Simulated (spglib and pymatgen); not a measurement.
Space group P6₃/mmc (No. 194); a = 8.445 Å, b = 8.445 Å, c = 20.459 Å, α = 90.00°, β = 90.00°, γ = 120.00°

```tsv
atom	site	symmetry	x	y	z
Cs	4f	3m.	0.3333	0.6667	0.0658
Cs	2b	-6m2	0.0000	0.0000	0.2500
Mo	4f	3m.	0.6667	0.3333	0.1770
I	12k	.m.	0.3560	0.1780	0.0956
I	6h	mm2	0.5049	0.0098	0.2500
```

**Question.** Do the factor-group analysis of the Γ-point phonons.

**Answer.** Point group 6/mmm, 28 atoms in the primitive cell, 84 modes. Γ = 5A1g + 2A2g + 6B1g + B2g + 6E1g + 8E2g + A1u + 6A2u + 2B1u + 5B2u + 8E1u + 6E2u. Acoustic: A2u + E1u. IR active: 5A2u + 7E1u. Raman active: 5A1g + 6E1g + 8E2g. Silent: 2A2g + 6B1g + B2g + A1u + 2B1u + 5B2u + 6E2u. (Labels as in phonopy's character tables, standard setting.)

The structure is the DFT-relaxed one (GGA, GGA+U or r2SCAN) of Materials Project entry mp-571531. (spglib and pymatgen; tolerance 0.01 Å.)
